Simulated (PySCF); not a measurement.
Gas-phase reaction: 2 GaCl₂ + 4 NH = 2 GaCl₂NH₂ + N₂

Computed with PySCF (xtb for GFN2) and rigid-rotor harmonic-oscillator thermochemistry at 1 bar. † marks an energy on the PBE0/def2-TZVP geometry and frequencies; other levels use their own. MP2 freezes the core. Open shells (unrestricted): GaCl₂ (multiplicity 2), NH (multiplicity 3); the rest are closed-shell singlets. GFN2 has no spin-polarisation term. B3LYP is the form with VWN-RPA correlation. Ga: all electrons, no relativistic terms. GaCl₂, GaCl₂NH₂: computed as isolated molecules; such fragments, hydroxides, amides, oligomers or adducts are transient or little studied in the gas. MP2 isn't extrapolated to the basis-set limit. Warning, point group unlike the PBE0 one: GaCl₂NH₂ (GFN2-xTB, PBE/def2-SVP).

| level | ΔH°(298 K), kJ |
|---|---|
| B3LYP/def2-TZVP† | ___ |
| GFN2-xTB | -2310 |
| MP2/def2-SVP† | -1828 |
| PBE/def2-SVP | ___ |
| LDA/def2-TZVP† | -2087 |

Q: Some entries are withheld; supply them.

A: 
- B3LYP/def2-TZVP†, ΔH°(298 K), kJ: -1697
- PBE/def2-SVP, ΔH°(298 K), kJ: -1806
